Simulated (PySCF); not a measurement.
H₅B₃N₃, charge -1, singlet, at a GFN2-xTB geometry (a state made from the parent by changing its charge) (in this run its highest filled SCF level lies above zero, so its values depend strongly on the basis, on diffuse functions most of all). Base run: PySCF with PBE/3-21G.

The PySCF input:
```python
from pyscf import gto, scf, dft

mol = gto.Mole()
mol.atom = '''
    B    -0.90282042    1.08164098    0.28505070
    N    -1.49487242   -0.14062443    0.03058787
    B    -0.69616374   -1.23205932   -0.25233251
    N     0.76741479   -1.10795947   -0.28538343
    B     1.38682116    0.13045991   -0.02837694
    N     0.55835230    1.23267596    0.25825577
    H    -1.52290935    2.09006731    0.54150788
    H    -1.12727750   -2.33937354   -0.48728013
    H     1.33487180   -1.92061508   -0.49489597
    H     2.58747553    0.24340690   -0.05294456
    H     0.97239181    2.13766211    0.44768506
'''
mol.basis = '3-21g'
mol.charge = -1
mol.verbose = 4
mol.build()

mf = dft.RKS(mol)
mf.xc = 'pbe'
mf.kernel()
mf.analyze()
```

The base run was repeated with changes; each row names its change, and settings that it needs were set with it.

| change | ΔE vs base (kcal/mol) | outcome |
|---|---|---|
| base | 0.000 | converged |
| charge = -1; multiplicity = 3; reference = restricted open-shell | - | not converged |
| charge = 0; multiplicity = 2 | ___ | converged |
| charge = -1; multiplicity = 5; reference = restricted open-shell | - | not converged |
| charge = 1; multiplicity = 1 | - | not converged |
| charge = -1; multiplicity = 5 | - | not converged |
| reference = unrestricted | 0.000 | converged |
| charge = -1; multiplicity = 3 | 101.0 | converged |
| charge = 0; multiplicity = 4 | - | not converged |
| charge = -2; multiplicity = 2 | - | not converged |
| charge = -2; multiplicity = 2; reference = restricted open-shell | - | not converged |

### Question
Complete the blanks.

### Answer

- charge = 0; multiplicity = 2, ΔE vs base (kcal/mol): 45.65

Open shells are given as the SCF converged; they aren't shown to be the lowest states, and a large step between rows can be another state.

All states are at the same geometry, so the differences are vertical. Another spin state of an ion may lie lower. Anions depend strongly on diffuse functions, and one that lies above the neutral species isn't bound at this level. A row whose <S^2> is well above S(S+1) is a mixture of spin states.
